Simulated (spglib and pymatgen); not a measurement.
**NdMnO₃ structure problem**

```cif
data_Mn4Nd4O12
_chemical_formula_sum 'Nd4 Mn4 O12'
_space_group_name_H-M_alt 'P21/c'
_space_group_IT_number 14
_space_group_name_Hall '-P 2ybc'
_cell_length_a 7.90017
_cell_length_b 5.49970
_cell_length_c 5.65781
_cell_angle_alpha 90.000
_cell_angle_beta 90.571
_cell_angle_gamma 90.000
loop_
_atom_site_label
_atom_site_type_symbol
_atom_site_symmetry_multiplicity
_atom_site_Wyckoff_symbol
_atom_site_fract_x
_atom_site_fract_y
_atom_site_fract_z
_atom_site_occupancy
Nd1 Nd 4 e 0.24850 0.48436 0.44738 1
Mn1 Mn 2 c 0.00000 0.00000 0.50000 1
Mn2 Mn 2 d 0.50000 0.00000 0.50000 1
O1 O 4 e 0.24002 0.59449 0.02700 1
O2 O 4 e 0.05341 0.21316 0.20479 1
O3 O 4 e 0.45093 0.21235 0.21032 1
```

**Question.** List the strongest reflections for neutron radiation (λ = 1.5401 Å).

**Answer.** Simulated powder pattern, neutron, λ = 1.5401 Å (kinematic, ideal powder, no thermal factors, coherent scattering alone; the 30 strongest lines at most, above 1 %, up to 2θ = 90°):

```json
[
 {"2θ (°)": "22.48", "I/Imax (%)": "19", "hkl": "(200)"},
 {"2θ (°)": "22.52", "I/Imax (%)": "30", "hkl": "(011)"},
 {"2θ (°)": "37.84", "I/Imax (%)": "32", "hkl": "(310)"},
 {"2θ (°)": "38.03", "I/Imax (%)": "12", "hkl": "(-1 2 1)"},
 {"2θ (°)": "38.13", "I/Imax (%)": "12", "hkl": "(121)"},
 {"2θ (°)": "38.93", "I/Imax (%)": "57", "hkl": "(-2 0 2)"},
 {"2θ (°)": "39.32", "I/Imax (%)": "61", "hkl": "(202)"},
 {"2θ (°)": "39.90", "I/Imax (%)": "100", "hkl": "(220)"},
 {"2θ (°)": "45.90", "I/Imax (%)": "14", "hkl": "(400)"},
 {"2θ (°)": "45.98", "I/Imax (%)": "29", "hkl": "(022)"},
 {"2θ (°)": "52.41", "I/Imax (%)": "13", "hkl": "(031)"},
 {"2θ (°)": "52.42", "I/Imax (%)": "12", "hkl": "(-1 1 3)"},
 {"2θ (°)": "52.65", "I/Imax (%)": "11", "hkl": "(113)"},
 {"2θ (°)": "68.41", "I/Imax (%)": "14", "hkl": "(014)"},
 {"2θ (°)": "69.95", "I/Imax (%)": "11", "hkl": "(-5 1 2)"},
 {"2θ (°)": "70.60", "I/Imax (%)": "14", "hkl": "(512)"},
 {"2θ (°)": "71.05", "I/Imax (%)": "8.7", "hkl": "(332)"},
 {"2θ (°)": "71.59", "I/Imax (%)": "18", "hkl": "(600)"},
 {"2θ (°)": "71.72", "I/Imax (%)": "17", "hkl": "(033)"},
 {"2θ (°)": "72.05", "I/Imax (%)": "11", "hkl": "(-4 3 1)"},
 {"2θ (°)": "72.31", "I/Imax (%)": "11", "hkl": "(431)"},
 {"2θ (°)": "79.72", "I/Imax (%)": "8.6", "hkl": "(-2 2 4)"},
 {"2θ (°)": "80.09", "I/Imax (%)": "11", "hkl": "(530)"},
 {"2θ (°)": "80.21", "I/Imax (%)": "10", "hkl": "(224)"},
 {"2θ (°)": "80.78", "I/Imax (%)": "9.5", "hkl": "(-5 1 3)"},
 {"2θ (°)": "85.09", "I/Imax (%)": "13", "hkl": "(-3 2 4)"},
 {"2θ (°)": "85.82", "I/Imax (%)": "12", "hkl": "(324)"},
 {"2θ (°)": "88.96", "I/Imax (%)": "8.4", "hkl": "(-1 1 5)"},
 {"2θ (°)": "89.02", "I/Imax (%)": "15", "hkl": "(-6 2 2)"},
 {"2θ (°)": "89.74", "I/Imax (%)": "14", "hkl": "(622)"}
]
```

The structure is the DFT-relaxed one (GGA, GGA+U or r2SCAN) of Materials Project entry mp-1189476. Analysis: spglib and pymatgen, 0.01 Å.
